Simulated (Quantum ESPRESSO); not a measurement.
```xyz
5
Lattice="3.7640 0.0000 0.0000 0.0000 3.7640 0.0000 0.0000 0.0000 3.8208" Properties=species:S:1:pos:R:3 pbc="T T T"
La     1.8820     1.8820     1.9104
Al     0.0000     0.0000     0.0000
O      0.0000     1.8820     0.0000
O      1.8820     0.0000     0.0000
O      0.0000     0.0000     1.9104
```
The cell was made here from a computed Materials Project entry: strained by +1 % along the cube axis and by -0.5 % across it, atoms relaxed (PBE without dispersion, pw.x of a modified build of Quantum ESPRESSO, symmetry kept). The parent is LaAlO3 in Pm-3m. Stability against distortions was not tested. The run has no spin polarisation.

A lattice sum over point charges, one formal value an element (La +3, Al +3, O -2), with no Sternheimer factor, costs far less than a self-consistent run. Taken along the main axis of each site's self-consistent tensor, it gives:

```
site             V along that axis, point charges (a.u.)
---------------  ---------------------------------------
Al (atom 2)                                        0.009
O1 (atoms 3, 4)                                    0.134
O2 (atom 5)                                        0.118
```

How do the values of a PBE PAW density (pw.x of Quantum ESPRESSO, JTH datasets) with the all-electron reconstruction of Petrilli and co-workers compare?


```tsv
site	Vzz, PAW (a.u.)	PAW over point charges
Al	0.059	6.6
O1	0.160	1.2
O2	0.164	1.4
```
  Cores are frozen. Against all-electron runs on small test molecules, this scheme's |Vzz| missed by −7 % on Al, −2 to +6 % on O.
